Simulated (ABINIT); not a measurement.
## Input and output of a self-consistent single point for Si (R-3m, 2 atoms in the cell) (ABINIT)

Method of the run: PBEsol, PAW (JTH v2.0 PBE PAW, files made for PBE) (plane waves; ABINIT 10.0.3).

The input file:

```
# Si, JTH v2.0 PBE PAW
pp_dirpath "./"
pseudos "Si.GGA_PBE-JTH.xml"
acell 7.2353394403 7.2353394403 7.2353394403
rprim
         0.0000000000    0.7071067812    0.7071067812
         0.7071067812    0.0000000000    0.7071067812
         0.7071067812    0.7071067812    0.0000000000
natom 2
ntypat 1
znucl 14
typat 1 1
xred
         0.0053310000    0.0053310000    0.0053310000
         0.2500000000    0.2500000000    0.2500000000
nsym 1
ecut 544 eV
pawecutdg 1088 eV
pawxcdev 0
ixc -116133
occopt 3
tsmear 0.01 eV
nband 9
kptopt 2
ngkpt 4 4 4
nshiftk 1
shiftk 0 0 0
nstep 100
tolvrs 1.0e-10
prtwf 0
prtden 0
prtvol 1
```

The program printed (abridged):

```
 Symmetries : space group P1 (#  1); Bravais aP (primitive triclinic)

 -outvars: echo values of preprocessed input variables --------
            acell      7.2353394403E+00  7.2353394403E+00  7.2353394403E+00 Bohr
             ecut      1.99916330E+01 Hartree
              ixc     -116133
           kptopt           2
         kptrlatt        4    0    0      0    4    0      0    0    4
          kptrlen      2.89413578E+01
            natom           2
            nband           9
            ngfft          30      30      30
          ngfftdg          45      45      45
             nkpt          36
            nstep         100
             nsym           1
           ntypat           1
           occopt           3
        pawecutdg      3.99832660E+01 Hartree
         pawxcdev           0
            rprim      0.0000000000E+00  7.0710678120E-01  7.0710678120E-01
                       7.0710678120E-01  0.0000000000E+00  7.0710678120E-01
                       7.0710678120E-01  7.0710678120E-01  0.0000000000E+00
          spgroup           1
           tolvrs      1.00000000E-10
           tsmear      3.67493254E-04 Hartree
            typat      1  1
           useylm           1
             xred      5.3310000000E-03  5.3310000000E-03  5.3310000000E-03
                       2.5000000000E-01  2.5000000000E-01  2.5000000000E-01
            znucl       14.00000

== DATASET  1 ==================================================================

 Real(R)+Recip(G) space primitive vectors, cartesian coordinates (Bohr,Bohr^-1):
 R(1)=  0.0000000  5.1161576  5.1161576  G(1)= -0.0977296  0.0977296  0.0977296
 R(2)=  5.1161576  0.0000000  5.1161576  G(2)=  0.0977296 -0.0977296  0.0977296
 R(3)=  5.1161576  5.1161576  0.0000000  G(3)=  0.0977296  0.0977296 -0.0977296
 Unit cell volume ucvol=  2.6783155E+02 bohr^3
 Angles (23,13,12)=  6.00000000E+01  6.00000000E+01  6.00000000E+01 degrees

 Coarse grid specifications (used for wave-functions):

 getcut: wavevector=  0.0000  0.0000  0.0000  ngfft=  30  30  30
         ecut(hartree)=     19.992   => boxcut(ratio)=   2.06232

 Fine grid specifications (used for densities):

 getcut: wavevector=  0.0000  0.0000  0.0000  ngfft=  45  45  45
         ecut(hartree)=     39.983   => boxcut(ratio)=   2.13643

   7.57164669E+01                                ecore*ucvol(ha*bohr**3)

_setup2: Arith. and geom. avg. npw (full set) are    1140.641    1140.597

--- !BeginCycle
solver: {iscf: 17, nstep: 100, nline: 4, wfoptalg: 10, }
tolerances: {tolvrs: 1.00E-10, }
...

     iter   Etot(hartree)      deltaE(h)  residm     nres2
 ETOT  1  -7.9461465278987    -7.946E+00 4.381E-02 4.725E+00
 ETOT  2  -7.9553086401635    -9.162E-03 7.552E-03 7.626E-01
 ETOT  3  -7.9536578661964     1.651E-03 1.712E-03 2.000E-02
 ETOT  4  -7.9537243672050    -6.650E-05 1.479E-03 4.113E-03
 ETOT  5  -7.9537562813390    -3.191E-05 7.205E-04 6.435E-05
 ETOT  6  -7.9537563429643    -6.163E-08 9.831E-04 8.427E-06
 ETOT  7  -7.9537566536500    -3.107E-07 1.558E-04 6.412E-07
 ETOT  8  -7.9537567009383    -4.729E-08 1.289E-04 2.750E-08
 ETOT  9  -7.9537567116116    -1.067E-08 3.450E-05 4.287E-09
 ETOT 10  -7.9537567143003    -2.689E-09 2.178E-05 6.575E-10
 ETOT 11  -7.9537567151235    -8.232E-10 2.097E-05 1.285E-10
 ETOT 12  -7.9537567153841    -2.606E-10 1.640E-05 8.912E-12

 At SCF step   12       nres2   =  8.91E-12 < tolvrs=  1.00E-10 =>converged.

 Cartesian components of stress tensor (hartree/bohr^3)
  sigma(1 1)= -5.99929055E-05  sigma(3 2)= -4.19537157E-05
  sigma(2 2)= -5.99927945E-05  sigma(3 1)= -4.19532724E-05
  sigma(3 3)= -5.99929232E-05  sigma(2 1)= -4.19532268E-05

 ----iterations are completed or convergence reached----

 reduced coordinates (array xred) for    2 atoms
       0.005331000000      0.005331000000      0.005331000000
       0.250000000000      0.250000000000      0.250000000000
 cartesian forces (eV/Angstrom) at end:
    1     -0.43902117594270    -0.43901963886023    -0.43902089939622
    2      0.43902117594270     0.43901963886023     0.43902089939622
 frms,max,avg= 4.3902057E-01 4.3902118E-01  -3.765E-06 -9.134E-06 -6.962E-06 e/A
 length scales=  7.235339440300  7.235339440300  7.235339440300 bohr
              =  3.828776728219  3.828776728219  3.828776728219 angstroms
 Fermi (or HOMO) energy (hartree) =   0.20963   Average Vxc (hartree)=  -0.35444
 Eigenvalues (hartree) for nkpt=  36  k points:
 kpt#   1, nband=  9, wtk=  0.01563, kpt=  0.0000  0.0000  0.0000 (reduced coord)
  -0.24577    0.18797    0.20339    0.20339    0.28713    0.28713    0.29651    0.32326
   0.48165
      occupation numbers for kpt#   1
   2.00000    2.00000    2.00000    2.00000    0.00000    0.00000    0.00000    0.00000
   0.00000
 prteigrs : prtvol=0 or 1, do not print more k-points.

--- !EnergyTerms
comment             : Components of total free energy in Hartree
kinetic             :  3.03528076246974E+00
hartree             :  5.45086586544455E-01
xc                  : -4.74729620908003E+00
Ewald energy        : -8.42200290254982E+00
psp_core            :  2.82701821687112E-01
local_psp           : -2.31848045563741E+00
spherical_terms     :  3.67095415609610E+00
internal            : -7.95375624046985E+00
'-kT*entropy'       : -3.53292238010664E-11
total_energy        : -7.95375624050518E+00
total_energy_eV     : -2.16432714189257E+02
...

-Cartesian components of stress tensor (GPa)         [Pressure=  1.7651E+00 GPa]
- sigma(1 1)= -1.76505192E+00  sigma(3 2)= -1.23432072E+00
- sigma(2 2)= -1.76504865E+00  sigma(3 1)= -1.23430768E+00
- sigma(3 3)= -1.76505244E+00  sigma(2 1)= -1.23430634E+00

 Calculation completed.
```

The run converged in 12 iterations.

The starting cell has typed, rounded lattice constants, without a prior relaxation at this level. Its lattice was rescaled by up to half a per cent. One atom was moved a little off its site on purpose. The potentials were made for another functional than the one used.
